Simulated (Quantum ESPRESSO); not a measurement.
# Sr(CdP)₂: field gradients at the nuclei

```
Cd2SrP2
1.0
    4.35952     0.00000     0.00000
   -2.17976     3.77546     0.00000
    0.00000     0.00000     7.31153
Sr Cd P
1 2 2
Direct
  0.00000   0.00000   0.00000
  0.33333   0.66667   0.63487
  0.66667   0.33333   0.36513
  0.66667   0.33333   0.74567
  0.33333   0.66667   0.25433
```
The geometry is a computed Materials Project entry, not a measured one. It is Sr(CdP)2 in P-3m1; whether this form has been observed was not checked. Stability against distortions was not tested. Forces on the atoms reach 0.11 eV/Å at this level.

Computed: field gradients by a PBE PAW density (pw.x of a modified build of Quantum ESPRESSO, JTH datasets) with the all-electron reconstruction of Petrilli and co-workers, 20 Ha, k-mesh 6×6×3 through Γ.

| site | site symmetry | Vzz (a.u.) | η_Q | ∣C_Q∣ (MHz) |
|---|---|---|---|---|
| Sr (atom 1) | -3m | 0.024 | 0.00 | 1.70 (⁸⁷Sr) |
| Cd (atoms 2, 3) | 3m | 0.290 | 0.00 | – |
| P (atoms 4, 5) | 3m | -0.046 | 0.00 | – |

Quadrupole moments taken as inputs (sizes, barn, from the tables of PySCF and pymatgen): ⁸⁷Sr 0.305.

Convention: |Vzz| is the largest principal value, η_Q = (Vxx − Vyy)/Vzz, |C_Q| = |eQVzz/h|. Cores are frozen. Sr, Cd, P had no test against all-electron runs. The structure is static (0 K, no zero-point motion).
